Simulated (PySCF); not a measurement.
Gas-phase reaction: 2 SiH₂ + Si₂H₆ → 2 Si₂H₅

Energies from PySCF, thermal terms from the rigid-rotor harmonic-oscillator model, ideal gas at 1 bar. † marks an energy on the PBE0/def2-TZVP geometry and frequencies; other levels use their own. MP2 and CCSD(T) freeze the core. 6-31G* has spherical d functions here. Open shells (unrestricted): Si₂H₅ (multiplicity 2); the rest are closed-shell singlets. B3LYP is the form with VWN-RPA correlation. Si₂H₅: computed as isolated molecules; such fragments, hydroxides, amides, oligomers or adducts are transient or little studied in the gas. MP2 isn't extrapolated to the basis-set limit; its ΔH°(298 K) is -177.3 kJ in def2-SVP and -177.8 kJ in def2-TZVPP. CCSD(T) isn't extrapolated to the basis-set limit; its ΔH°(298 K) is -145.5 kJ in def2-SVP and -151.4 kJ in def2-TZVPP. The harmonic model lacks anharmonicity and excited electronic states, which grow with temperature; levels with a mode under 35 cm⁻¹ are left out. Internal rotation in Si₂H₆, Si₂H₅ is treated as a harmonic vibration of one conformer, which makes the entropy rough.

ΔH° and ΔS° at 298 K: B3LYP/6-31G* -154 kJ, -105 J/K; B3LYP/def2-TZVP† -152 kJ, -105 J/K; CCSD(T)/def2-SVP† -146 kJ, -105 J/K; MP2/def2-SVP† -177 kJ, -105 J/K.

### Question
With the heat capacities included, give log10 K (1 bar) at 500, 800, 1200, 1400, 1800 K from B3LYP/6-31G*, B3LYP/def2-TZVP†, CCSD(T)/def2-SVP†, MP2/def2-SVP†.

### Answer
| T (K) | B3LYP/6-31G* | B3LYP/def2-TZVP† | CCSD(T)/def2-SVP† | MP2/def2-SVP† |
|---|---|---|---|---|
| 500 | 10.6 | 10.5 | 9.8 | 13.1 |
| 800 | 4.7 | 4.6 | 4.2 | 6.3 |
| 1200 | 1.5 | 1.5 | 1.2 | 2.6 |
| 1400 | 0.6 | 0.6 | 0.3 | 1.5 |
| 1800 | -0.5 | -0.5 | -0.7 | 0.2 |
